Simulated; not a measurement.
## Step by step: formation energy of SnSe (NiAs type, P6₃/mmc) from the elements

Consider the formation energy of SnSe (NiAs type, P6₃/mmc) from the elements. Reaction: Se (P3₁21) + Sn (white tin) → SnSe (NiAs type). The sign is products less reactants. The value is per atom of the solid.

SnSe (NiAs type, P6₃/mmc), 4 atoms in the cell; this is a structure built by hand that this text hasn't matched to a measured one; metallic (partly filled levels) with PBE. Conventional cell: a = 4.073 Å, b = 4.073 Å, c = 7.508 Å, α = 90.00°, β = 90.00°, γ = 120.00°.

The program with PAW potentials; structures come from PBE+D3(BJ) relaxations, nuclei static, no net charge. The program runs with its default PAW set. Other levels take these structures. The lattices are those relaxed with PBE+D3(BJ), so at other levels the solids can be strained. A dispersion term (D3(BJ), or D4 for r2SCAN) was computed beside these levels and is taken off wherever the name lacks it. Space groups of crystals are read within 0.01 Å. Spin-orbit coupling is left out.

Total energies of the cells in eV, at zero smearing width. They compare only within one column; the weights balance every element.

```json
[
 {"cell": "SnSe (NiAs type)", "atoms": "4", "weight": "+3/2", "PBE": "-22988.03577"},
 {"cell": "Se (P3₁21)", "atoms": "3", "weight": "−1", "PBE": "-16407.14960"},
 {"cell": "Sn (white tin)", "atoms": "2", "weight": "−3/2", "PBE": "-12048.32783"}
]
```

PBE: 3/2 × (-22988.03577) − (-16407.14960) − 3/2 × (-12048.32783) = -2.412 eV; dividing by 6 atoms gives -0.40 eV/atom.

What follows from the PBE value: A formula unit of SnSe has 2 atoms, so it forms with -0.4021 × 2 = -0.804 eV, or -77.6 kJ/mol at 96.485 kJ/mol per eV.
